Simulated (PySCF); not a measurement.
Gas-phase reaction: Al2O + 2 H → 2 AlH + O

Energies from PySCF, thermal terms from the rigid-rotor harmonic-oscillator model, ideal gas at 1 bar. 'Table' is the NASA 1993 thermochemical table (part measured, part estimated). After a fit of one offset per element over all species, the range-separated, M06-2X, PBE0/def2-QZVP and CCSD(T)/def2-TZVPP enthalpies, where run, lie to one side of the table for Al2O (-34 kJ/mol), AlH (-36 kJ/mol): a fault of the table's entry, another state or a shared error of the levels is possible; this was not checked at source. † marks an energy on the PBE0/def2-TZVP geometry and frequencies; other levels use their own. CCSD(T) freezes the core. 6-31G* has spherical d functions here. Open shells (unrestricted): H (multiplicity 2), O (multiplicity 3); the rest are closed-shell singlets. Spin-orbit splitting is ignored; it lowers the true energy and changes the entropy of O. B3LYP is the form with VWN-RPA correlation. CCSD(T) isn't extrapolated to the basis-set limit. The table's entry may be an old estimate for Al2O, AlH (not checked at source).

| level | ΔH°(298 K), kJ |
|---|---|
| table | 477.2 |
| B3LYP/def2-TZVP† | 430.8 |
| BLYP/def2-TZVP† | 449.3 |
| CCSD(T)/def2-TZVPP† | … |
| HF/6-31G* | 283.5 |
| HF/def2-TZVP† | … |
| PBE0/def2-QZVP† | 454.3 |
| PBE0/def2-SVP† | 445.6 |
| PBE0/def2-TZVP | … |
| LDA/def2-TZVP† | 561.7 |
| ωB97M-V/def2-TZVP† | 456.4 |
| ωB97X-V/def2-TZVP† | … |

Q: Some entries are withheld; supply them.

A: 
- CCSD(T)/def2-TZVPP†, ΔH°(298 K), kJ: 430.0
- HF/def2-TZVP†, ΔH°(298 K), kJ: 308.2
- PBE0/def2-TZVP, ΔH°(298 K), kJ: 450.9
- ωB97X-V/def2-TZVP†, ΔH°(298 K), kJ: 449.2
